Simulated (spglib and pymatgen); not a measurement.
Simulated powder pattern, Cu Kα, λ = 1.54184 Å (kinematic, ideal powder, no thermal factors, no anomalous dispersion; the 14 strongest lines at most, above 1 %, up to 2θ = 90°):

```
2θ (°)  I/Imax (%)
------  ----------
32.00           25
32.49          100
35.86           12
35.94           46
41.72           42
42.03           47
43.19           39
47.54           26
48.60           11
54.76           19
66.23           14
70.13           16
71.07           17
78.42           21
```

Problem. Which structure gives this pattern?
A. YGa, Cmcm (No. 63), a = 4.3328 Å, b = 10.8498 Å, c = 4.0645 Å, α = β = γ = 90.00°
B. YN, Fm-3m (No. 225), a = b = c = 4.8967 Å, α = β = γ = 90.00°
C. YGa6, P4/nbm, origin choice 1 (No. 125), a = b = 5.9239 Å, c = 7.5135 Å, α = β = γ = 90.00°
D. YGe, Cmcm (No. 63), a = 4.2826 Å, b = 10.7244 Å, c = 3.9546 Å, α = β = γ = 90.00°

Solution. C, YGa6, P4/nbm, origin choice 1 (No. 125), a = b = 5.9239 Å, c = 7.5135 Å, α = β = γ = 90.00°

Other candidates: YGe, DFT-relaxed, Materials Project mp-9971; YGa, DFT-relaxed, Materials Project mp-11420; YN, DFT-relaxed, Materials Project mp-2114.

Structure: Materials Project mp-30681, relaxed with DFT. Analysis: spglib and pymatgen, 0.01 Å.
